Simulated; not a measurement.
Input (RI-MP2/cc-pVQZ):
A basis named .json is the Basis Set Exchange file of that set.

Input for the program:
```yaml
crystal:
  periodic: [false, false, false]
  atoms:
    - {symbol: B, position_ang: [-0.00000000, -0.00000000, -0.81583074]}
    - {symbol: N, position_ang: [0.00000000, 0.00000000, 0.38359461]}
    - {symbol: H, position_ang: [0.00000000, 0.00000000, 1.39399142]}
basis:
  gaussian:
    orbitals: cc-pVQZ
    fitting: {mean_field: def2-universal-jkfit, correlation: cc-pVQZ-RIFIT.json}
total_charge: 1
magnetization: {spin_polarized: false}
correlation: {method: mp2, electrons: outside_noble_gas}
```

Output:

```
Functional definition: HF
integrals: 0.04 GiB planned
170 factors; integrals over basis functions are off by at most 2.4e0 eV
319 factors; integrals over basis functions are off by at most 5.5e-1 eV
mean field: 0.18 GiB planned
mean field evaluation 1: about -2145.0394 eV, gradient 7.5e1 eV
mean field evaluation 2: about -2145.9988 eV, gradient 6.9e1 eV
mean field evaluation 4: about -2156.5240 eV, gradient 2.0e0 eV
mean field evaluation 8: about -2156.5532 eV, gradient 1.8e-6 eV
mean field evaluation 16: about -2154.1418 eV, gradient 8.6e0 eV
mean field -2156.55321967 eV, -79.2518690586 hartree, gradient 1.8e-6 eV, S^2 0.000000; 5 other end points of the search recorded, 0 dependent functions left out; unrestricted orbitals would lower it
mean field evaluation 32: about -2157.6365 eV, gradient 8.2e0 eV
unrestricted determinant -2158.16309226 eV, -79.3110307852 hartree, S^2 1.0346
2 core orbitals not correlated
reference -2156.55321967 eV, -79.2518690586 hartree; 4, 4 occupied and 134, 134 virtual orbitals, 319 factors
second order -7.93748688 eV of doubles, -0.00000000 eV of singles
Total energy: -2164.49070655 eV, -79.5435663210 hartree
```

It need not be the lowest isomer of its formula.
